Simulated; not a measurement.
Worked example: self-consistent single point of ZrO₂ (Fm-3m, 3 atoms in the cell) in the unnamed code.

Method: PBE (plane waves, PAW; the unnamed code).

The change in words: lattice scaled by 0.98. Reference geometry:
```yaml
crystal:
  lattice:
    - [0.00000, 2.57478, 2.57478]
    - [2.57478, 0.00000, 2.57478]
    - [2.57478, 2.57478, 0.00000]
  atoms:
    - { symbol: Zr, position: [0.00000, 0.00000, 0.00000] }
    - { symbol: O, position: [0.25000, 0.25000, 0.25000] }
    - { symbol: O, position: [0.75000, 0.75000, 0.75000] }
```

Reference input (self-consistent single point, DFT, PBE, plane waves, default PAW files): basis.ecutwfc = 420 eV; kpoints.mp_grid.grid = 6 6 6; hamiltonian.xc = pbe; hamiltonian.pseudopotentials = {kind: paw} (the program's default PAW files); scf.occupations.method = fermi_dirac; scf.occupations.width = 0.05 eV. This run's input differs from it in these lines:

```diff
@@ -3,5 +3,5 @@
   lattice:
-    - [0.00000000, 2.57477600, 2.57477600]
-    - [2.57477600, 0.00000000, 2.57477600]
-    - [2.57477600, 2.57477600, 0.00000000]
+    - [0.00000000, 2.52328000, 2.52328000]
+    - [2.52328000, 0.00000000, 2.52328000]
+    - [2.52328000, 2.52328000, 0.00000000]
   atoms:
```

The program printed (abridged):

```
SCF iter   1: F=—  HF=-5323.777532 eV  |F-HF|=—  |Δ(HF+E_count)|=         —  Δρ=2.25e-3  dr2=1.03e-3  ethr=1.77e-3  ⟨swp⟩=5.6  Hψ=1201  notcnv=0
all-band conjugate gradients solve this SCF's bands
preconditioner: auto → none
SCF iter   2: F=—  HF=-5323.777543 eV  |F-HF|=—  |Δ(HF+E_count)|=   1.05e-5  Δρ=1.50e-3  dr2=5.29e-4  ethr=4.29e-6  ⟨swp⟩=2.0  Hψ=586  notcnv=0
SCF iter   3: F=—  HF=-5323.777454 eV  |F-HF|=—  |Δ(HF+E_count)|=   8.86e-5  Δρ=6.17e-4  dr2=1.86e-5  ethr=2.20e-6  ⟨swp⟩=2.0  Hψ=353  notcnv=0
SCF iter   4: F=—  HF=-5323.777425 eV  |F-HF|=—  |Δ(HF+E_count)|=   2.94e-5  Δρ=1.67e-4  dr2=1.62e-6  ethr=7.77e-8  ⟨swp⟩=2.0  Hψ=432  notcnv=0
iter 5 did not close the SCF: its close was put off for the readings that it lacked (scf_convergence_deferred on its scf_iter line)
SCF iter   5: F=-5323.777432 eV  HF=-5323.777432 eV  |F-HF|=3.09e-8  |Δ(HF+E_count)|=   7.09e-6  Δρ=1.63e-5  dr2=3.25e-8  ethr=6.76e-9  ⟨swp⟩=2.0  Hψ=448  notcnv=0
SCF iter   6: F=-5323.777432 eV  HF=-5323.777432 eV  |F-HF|=1.68e-10  |Δ(HF+E_count)|=   3.94e-8  Δρ=2.70e-6  dr2=1.47e-9  ethr=1.35e-10  ⟨swp⟩=2.0  Hψ=934  notcnv=0
SCF 1 converged in 6 iterations: F = -5323.777432 eV  dr2 = 1.47e-9
Free energy (F): -5323.777432 eV
Internal energy: -5323.777432 eV  (E = F + TS)
E sigma→0 (E₀):  -5323.777432 eV
Fermi energy:    14.305407 eV
--- Forces (eV/Å), atoms counted from 1 ---
  atom   1  Zr    -0.00000000     0.00000000    -0.00000000
   [... zero for the other atoms too ...]
--- Stress (GPa, compression-positive) ---
       10.542619      -0.000000      -0.000000
       -0.000000      10.542619       0.000000
       -0.000000      -0.000000      10.542619
  P = ⅓ Tr σ = 10.5426 GPa (105.426 kbar)
  The stress holds the Pulay correction. Without it, at fixed plane waves, as pw.x and ABINIT print it: P = 9.8174 GPa
```

The run converged in 6 iterations. Against the reference run the free energy rises by 11.2 meV/atom, the pressure goes from -4.47 to 10.54 GPa and the gap on the mesh goes from 3.264 to 3.431 eV.

The starting cell has typed, rounded lattice constants, without a prior relaxation at this level. Its lattice was rescaled by a random factor within 2.5 % of one. For this run, on top of that: lattice scaled by 0.98. With a pressure of about 11 GPa the cell is away from its equilibrium volume at this level. The unnamed code's pressure includes its estimate of the finite-basis (Pulay) stress. Without the estimate this run gives 9.82 GPa.

Keys are those of the unnamed code.
